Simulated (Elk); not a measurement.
# VSb: a ladder in the k mesh, part 2 of 2

Wanted: the cheapest choice of the k mesh that holds the magnetic results of VSb.

Elk 11.2.3 (patched build); PBE; all-electron APW+lo, Dirac cores, scalar-relativistic bands.

So far, largest spin moment in the muffin-tin sphere (μB): step 2 (rung 1 (mesh 2×2×2), start ferro ++) 1.70; step 3 (rung 1 (mesh 2×2×2), start antiferro +-) 1.86; step 4 (rung 2 (mesh 4×4×2), start ferro ++) 1.48; step 5 (rung 2 (mesh 4×4×2), start antiferro +-) 1.76; step 6 (rung 3 (mesh 4×4×4), start ferro ++) 1.26.

### Step 7. Rung 3 (mesh 4×4×4), start antiferro +-

File elk.in:

```
tasks
  0

xctype
  20

rgkmax
  7.0

nempty
  12

swidth
  0.002

reducebf
  0.5

epsengy
  1e-05

maxscl
  100

lmaxi
  3

spinpol
  .true.

sppath
  './'

avec
  7.82357543182 0.00000000000 0.00000000000
  -3.91178771600 6.77541507236 0.00000000000
  0.00000000000 0.00000000000 10.56530569497

atoms
  2
  'V.in'
  2
  0.0000000000 0.0000000000 0.0000000000   0.000000 0.000000 -0.075000
  0.0000000000 0.0000000000 0.5000000000   0.000000 0.000000 0.075000
  'Sb.in'
  2
  0.6666666700 0.3333333300 0.2500000000   0.000000 0.000000 0.000000
  0.3333333300 0.6666666700 0.7500000000   0.000000 0.000000 0.000000

ngridk
  4 4 4
```

The run is started by

```
> OMP_NUM_THREADS=2 elk
```

Numbers of over 12 decimals in the logs are rounded to 6 here.

The log of the run:

```text
Warning(gndstate): core states of species 2 leak from the muffin-tin :   0.7971002389E-03

--- INFO.OUT ---
┌─────────────────────────┐
│ Elk code version 11.2.3 │
└─────────────────────────┘

All units are atomic (Hartree, Bohr, etc.)

┌─────────────────────────────────────────────────┐
│ Ground-state run starting from atomic densities │
└─────────────────────────────────────────────────┘

Lattice vectors :
   7.823575432       0.000000000       0.000000000
  -3.911787716       6.775415072       0.000000000
[...]
error                       :   0.2471475034E-02

Moments :
 interstitial                :   0.6001062003E-15
 muffin-tins
  species : 1 (V)
   atom 1                    :    1.669762052
   atom 2                    :   -1.669762052
  species : 2 (Sb)
   atom 1                    :   0.5845417191E-19
   atom 2                    :   0.5845417191E-19
 total in muffin-tins        :   0.1169083438E-18
 total moment                :   0.6002231086E-15

┌──────────────────────────────┐
│ Self-consistent loop stopped │
└──────────────────────────────┘

Warning : core states of species 2 leak from the muffin-tin :   0.7971002389E-03

Wrote STATE.OUT

[key lines of the parts left out:]
total energy                :     -14865.909418861
```

The job ended after 2 min (2 threads of Arm Neoverse V2, shared host; peak memory 0.25 GiB; 4 min of CPU time).

Read from the output:

- magnetization: 0 μB
- final state: antiferromagnetic
- largest moment: 1.670 μB

This start lies -8.8 meV a seeded atom from the first, a change of -28.8 meV since rung 2; its largest moment is 1.67 μB.

### Step 8. Rung 4 (mesh 6×6×6), start ferro ++

elk.in: that of step 7 with these lines changed.

```diff
@@ -43,3 +43,3 @@
   0.0000000000 0.0000000000 0.0000000000   0.000000 0.000000 -0.075000
-  0.0000000000 0.0000000000 0.5000000000   0.000000 0.000000 0.075000
+  0.0000000000 0.0000000000 0.5000000000   0.000000 0.000000 -0.075000
   'Sb.in'
@@ -50,2 +50,2 @@
 ngridk
-  4 4 4
+  6 6 6
```

The run is started by

```
> OMP_NUM_THREADS=2 elk
```

The log of the run:

```text
Warning(gndstate): core states of species 2 leak from the muffin-tin :   0.7971312981E-03

--- INFO.OUT ---
┌─────────────────────────┐
│ Elk code version 11.2.3 │
└─────────────────────────┘

All units are atomic (Hartree, Bohr, etc.)

┌─────────────────────────────────────────────────┐
│ Ground-state run starting from atomic densities │
└─────────────────────────────────────────────────┘

Lattice vectors :
   7.823575432       0.000000000       0.000000000
  -3.911787716       6.775415072       0.000000000
[...]
error                       :   0.2453909569E-02

Moments :
 interstitial                :   0.3344187806
 muffin-tins
  species : 1 (V)
   atom 1                    :    1.319924178
   atom 2                    :    1.319924178
  species : 2 (Sb)
   atom 1                    :  -0.8404721726E-01
   atom 2                    :  -0.8404721726E-01
 total in muffin-tins        :    2.471753922
 total moment                :    2.806172702

┌──────────────────────────────┐
│ Self-consistent loop stopped │
└──────────────────────────────┘

Warning : core states of species 2 leak from the muffin-tin :   0.7971312981E-03

Wrote STATE.OUT

[key lines of the parts left out:]
total energy                :     -14865.908916557
```

Run time: 5.1 min. Hardware: 2 threads; peak memory 0.27 GiB; 10 min of CPU time.

This step gave:

```
magnetization  : 2.806 μB
final state    : ferromagnetic
largest moment : 1.320 μB
```

The largest moment moves by +0.06 μB from rung 3, at 2.3 times its CPU time.

### Step 9. Rung 4 (mesh 6×6×6), start antiferro +-

elk.in: that of step 8 with these lines changed.

```diff
@@ -43,3 +43,3 @@
   0.0000000000 0.0000000000 0.0000000000   0.000000 0.000000 -0.075000
-  0.0000000000 0.0000000000 0.5000000000   0.000000 0.000000 -0.075000
+  0.0000000000 0.0000000000 0.5000000000   0.000000 0.000000 0.075000
   'Sb.in'
```

The run is started by

```
> OMP_NUM_THREADS=2 elk
```

The log of the run:

```text
Warning(gndstate): core states of species 2 leak from the muffin-tin :   0.7972628654E-03

--- INFO.OUT ---
┌─────────────────────────┐
│ Elk code version 11.2.3 │
└─────────────────────────┘

All units are atomic (Hartree, Bohr, etc.)

┌─────────────────────────────────────────────────┐
│ Ground-state run starting from atomic densities │
└─────────────────────────────────────────────────┘

Lattice vectors :
   7.823575432       0.000000000       0.000000000
  -3.911787716       6.775415072       0.000000000
[...]
error                       :   0.2485780211E-02

Moments :
 interstitial                :  -0.3791365995E-16
 muffin-tins
  species : 1 (V)
   atom 1                    :    1.617046728
   atom 2                    :   -1.617046728
  species : 2 (Sb)
   atom 1                    :   0.2347467194E-18
   atom 2                    :   0.2347467194E-18
 total in muffin-tins        :   0.4694934388E-18
 total moment                :  -0.3744416651E-16

┌──────────────────────────────┐
│ Self-consistent loop stopped │
└──────────────────────────────┘

Warning : core states of species 2 leak from the muffin-tin :   0.7972628654E-03

Wrote STATE.OUT

[key lines of the parts left out:]
total energy                :     -14865.908621848
```

It took 4.7 min on 2 threads; peak memory 0.26 GiB; 9 min of CPU time.

Numbers from this step:

| Quantity | Value |
| --- | --- |
| magnetization | 0 μB |
| final state | antiferromagnetic |
| largest moment | 1.617 μB |

This start lies +4.0 meV a seeded atom from the first, a change of +12.8 meV since rung 3; its largest moment is 1.62 μB.

### Step 10. Rung 5 (mesh 10×10×6), start ferro ++

elk.in: that of step 9 with these lines changed.

```diff
@@ -43,3 +43,3 @@
   0.0000000000 0.0000000000 0.0000000000   0.000000 0.000000 -0.075000
-  0.0000000000 0.0000000000 0.5000000000   0.000000 0.000000 0.075000
+  0.0000000000 0.0000000000 0.5000000000   0.000000 0.000000 -0.075000
   'Sb.in'
@@ -50,2 +50,2 @@
 ngridk
-  6 6 6
+  10 10 6
```

The run is started by

```
> OMP_NUM_THREADS=2 elk
```

The log of the run:

```text
Warning(gndstate): core states of species 2 leak from the muffin-tin :   0.7971487307E-03

--- INFO.OUT ---
┌─────────────────────────┐
│ Elk code version 11.2.3 │
└─────────────────────────┘

All units are atomic (Hartree, Bohr, etc.)

┌─────────────────────────────────────────────────┐
│ Ground-state run starting from atomic densities │
└─────────────────────────────────────────────────┘

Lattice vectors :
   7.823575432       0.000000000       0.000000000
  -3.911787716       6.775415072       0.000000000
[...]
error                       :   0.2458644025E-02

Moments :
 interstitial                :   0.3383612678
 muffin-tins
  species : 1 (V)
   atom 1                    :    1.330271571
   atom 2                    :    1.330271571
  species : 2 (Sb)
   atom 1                    :  -0.8328200279E-01
   atom 2                    :  -0.8328200279E-01
 total in muffin-tins        :    2.493979136
 total moment                :    2.832340404

┌──────────────────────────────┐
│ Self-consistent loop stopped │
└──────────────────────────────┘

Warning : core states of species 2 leak from the muffin-tin :   0.7971487307E-03

Wrote STATE.OUT

[key lines of the parts left out:]
total energy                :     -14865.909168224
```

It took 10 min on 2 threads; peak memory 0.28 GiB; 20 min of CPU time.

Numbers from this step:

```yaml
magnetization: 2.832 μB
final_state: ferromagnetic
largest_moment: 1.330 μB
```

The largest moment moves by +0.01 μB from rung 4, at 2.0 times its CPU time.

### Step 11. Rung 5 (mesh 10×10×6), start antiferro +-

elk.in: that of step 10 with these lines changed.

```diff
@@ -43,3 +43,3 @@
   0.0000000000 0.0000000000 0.0000000000   0.000000 0.000000 -0.075000
-  0.0000000000 0.0000000000 0.5000000000   0.000000 0.000000 -0.075000
+  0.0000000000 0.0000000000 0.5000000000   0.000000 0.000000 0.075000
   'Sb.in'
```

The run is started by

```
> OMP_NUM_THREADS=2 elk
```

The log of the run:

```text
Warning(gndstate): core states of species 2 leak from the muffin-tin :   0.7972575395E-03

--- INFO.OUT ---
┌─────────────────────────┐
│ Elk code version 11.2.3 │
└─────────────────────────┘

All units are atomic (Hartree, Bohr, etc.)

┌─────────────────────────────────────────────────┐
│ Ground-state run starting from atomic densities │
└─────────────────────────────────────────────────┘

Lattice vectors :
   7.823575432       0.000000000       0.000000000
  -3.911787716       6.775415072       0.000000000
[...]
error                       :   0.2487380207E-02

Moments :
 interstitial                :   0.7836622559E-16
 muffin-tins
  species : 1 (V)
   atom 1                    :    1.612724904
   atom 2                    :   -1.612724904
  species : 2 (Sb)
   atom 1                    :   0.6509034683E-19
   atom 2                    :   0.6509034683E-19
 total in muffin-tins        :   0.1301806937E-18
 total moment                :   0.7849640628E-16

┌──────────────────────────────┐
│ Self-consistent loop stopped │
└──────────────────────────────┘

Warning : core states of species 2 leak from the muffin-tin :   0.7972575395E-03

Wrote STATE.OUT

[key lines of the parts left out:]
total energy                :     -14865.908538756
```

Run time: 9.4 min. Hardware: 2 threads; peak memory 0.28 GiB; 19 min of CPU time.

This step gave:

```
magnetization  : 0 μB
final state    : antiferromagnetic
largest moment : 1.613 μB
```

This start lies +8.6 meV a seeded atom from the first, a change of +4.6 meV since rung 4; its largest moment is 1.61 μB.

### Step 12. An attempt with other settings

A slip in the input shows what the program catches and what it lets pass.

File elk.in:

```
tasks
  0
xctype
  20

rgkmax
  7.0

nempty
  12

swidth
  0.002

reducebf
  0.5

epsengy
  1e-05

maxscl
  60

lmaxi
  3

spinpol
  .true.

sppath
  './'

avec
  7.82357543182 0.00000000000 0.00000000000
  -3.91178771600 6.77541507236 0.00000000000
  0.00000000000 0.00000000000 10.56530569497

atoms
  2
  'V.in'
  2
  0.0000000000 0.0000000000 0.0000000000   0.000000 0.000000 -0.075000
  0.0000000000 0.0000000000 0.5000000000   0.000000 0.000000 -0.075000
  'Sb.in'
  2
  0.6666666700 0.3333333300 0.2500000000   0.000000 0.000000 0.000000
  0.3333333300 0.6666666700 0.7500000000   0.000000 0.000000 0.000000

ngridk
  10 10 6
```

The run is started by

```
> OMP_NUM_THREADS=2 elk
```

The log of the run:

```text
┌─────────────────────────────────┐
│ Elk code version 11.2.3 started │
└─────────────────────────────────┘

Error(readinput): error reading tasks
(blank line required after tasks block)
```

The job ended after 0.01 s (2 threads; peak memory 0.05 GiB).

The run ended with an error.

The program's message: “Error(readinput): error reading tasks”

The fault put into the input: no blank line after the tasks.

The list of tasks ends at a blank line; without it the next block is read as a task.

### Step 13. Side by side

Ladder, by row:

| rung | mesh | state from the first start | state from the second start | second less first (meV a seeded atom) | moment, first (μB) | moment, second (μB) | CPU time (s) |
| --- | --- | --- | --- | --- | --- | --- | --- |
| 1 | 2x2x2 | ferromagnetic | antiferromagnetic | -24.84 | 1.704 | 1.859 | 163.7 |
| 2 | 4x4x2 | ferromagnetic | antiferromagnetic | 19.95 | 1.478 | 1.759 | 339.7 |
| 3 | 4x4x4 | ferromagnetic | antiferromagnetic | -8.814 | 1.262 | 1.67 | 506.6 |
| 4 | 6x6x6 | ferromagnetic | antiferromagnetic | 4.01 | 1.32 | 1.617 | 1148 |
| 5 | 10x10x6 | ferromagnetic | antiferromagnetic | 8.564 | 1.33 | 1.613 | 2321 |

### Step 14. Summary of results

- range of the moment in the table, first start: 1.26 to 1.70 μB
- range of CPU time: 2.7 min to 39 min
- range of the energy difference: -24.8 to 20.0 meV a seeded atom

Only the last rung can serve as the reference, and the rung before it is still 4.6 meV away, so convergence is not shown. The sign of the difference changes along the ladder, so the order that comes out lowest hangs on the rung.

[Logs and program files are shortened in this print: banners, set-up blocks, solver, clock and traceback lines can be left out without a mark of their own.]

[Logs are printed without paths, hosts, clocks, repeated set-up lines and the standing remarks that a program may print on its own settings, such as how far it seeks lower states.]

[Hosts, paths, dates, database ids (printed as entryN), source tags and the programs' standing remarks are cut or masked in the printed files.]

[Where a cell is said to come from a database of computed structures, the database is the Materials Project.]
